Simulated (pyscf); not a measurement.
`[F][Al]`, singlet

Gas-phase minimum from PySCF at ωB97X-D3(BJ)/def2-SVP, one conformer. 

```
F
Al 1 1.6779
```
Charge 0, spin multiplicity 1.

Properties at ωB97X-D3(BJ)/def2-SVP:

| Property | Value |
|---|---|
| Harmonic wavenumbers, unscaled | 832 cm⁻¹ |
| Zero-point energy | 1.2 kcal/mol |
| Rotational symmetry number | 1 |
| Entropy of this conformer at 298 K and 1 atm, rigid rotor and harmonic oscillator, modes under 100 cm⁻¹ raised to 100 | 215.1 J/(mol K) |
| Dipole moment | 1.05 D |

Single-point totals, which compare only within one level (frozen core for MP2 and CC):

```
level                   total energy (hartree)
----------------------  ----------------------
ωB97X-D3(BJ)/def2-TZVP              -342.40311
PBE/def2-TZVP                       -342.15576
r²SCAN/def2-TZVP                    -342.31127
B3LYP-D3(BJ)/def2-TZVP              -342.41211
PBE0-D3(BJ)/def2-TZVP               -342.17395
M06-2X/def2-TZVP                    -342.33641
ωB97M-D3(BJ)/def2-TZVP              -342.44824
HF/def2-TZVPP                       -341.47475
MP2/def2-TZVPP                      -341.78361
CCSD/def2-TZVPP                     -341.79286
CCSD(T)/def2-TZVPP                  -341.80204
```

The CCSD(T) − MP2 part came from the unnamed code, without density fitting, on the same reference.
